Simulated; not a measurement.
Species: sum formula SiClF3 (charge 0, singlet). 
Structure (B3LYP-D3(BJ)/def2-TZVP minimum search):
```
Si
F 1 1.5719
F 1 1.5719 2 108.49
F 1 1.5719 2 108.49 3 117.68
Cl 1 2.0098 2 110.43 3 -121.16
```

Dipole moments at this geometry, in debye (magnitudes).

```json
[
 {"level": "SVWN5/def2-TZVPD", "program": "unnamed code", "dipole (D)": "0.66"},
 {"level": "BLYP/def2-TZVPD", "program": "unnamed code", "dipole (D)": "0.62"},
 {"level": "BHLYP/def2-TZVPD", "program": "unnamed code", "dipole (D)": "0.71"},
 {"level": "wB97M-V/def2-TZVPD", "program": "unnamed code", "dipole (D)": "0.65"},
 {"level": "wB97X-V/def2-TZVPD", "program": "unnamed code", "dipole (D)": "0.62"},
 {"level": "CCSD(T)/aug-cc-pV(D+d)Z", "program": "unnamed code", "dipole (D)": "…"}
]
```

Question: Complete the blanks.

Answer: 
- CCSD(T)/aug-cc-pV(D+d)Z, dipole (D): 0.68
